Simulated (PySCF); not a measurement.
Gas-phase reaction: InBr3 + 3 H2 → InH3 + 3 HBr

Method: PySCF energies plus ideal-gas RRHO corrections (1 bar). † marks an energy on the PBE0/def2-TZVP geometry and frequencies. MP2 freezes the core. All species are closed-shell singlets. B3LYP is the form with VWN-RPA correlation. In: scalar-relativistic def2 core potential, no spin-orbit coupling. Br: all electrons, no relativistic terms. InH3: computed as isolated molecules; such fragments, hydroxides, amides, oligomers or adducts are transient or little studied in the gas. MP2 isn't extrapolated to the basis-set limit.

MP2/def2-TZVPP† gives ΔH°(298 K) = 366 kJ.

Question: What do PBE0/def2-SVP†, B3LYP/def2-TZVP†, PBE/def2-TZVP† give?

Answer: PBE0/def2-SVP†: 310 kJ; B3LYP/def2-TZVP†: 333 kJ; PBE/def2-TZVP†: 334 kJ. For scale, ΔH°(298 K) is 366 kJ at this level, 339 kJ at ωB97M-V/def2-TZVP†, and runs from 309 to 403 kJ over the 18 levels computed.
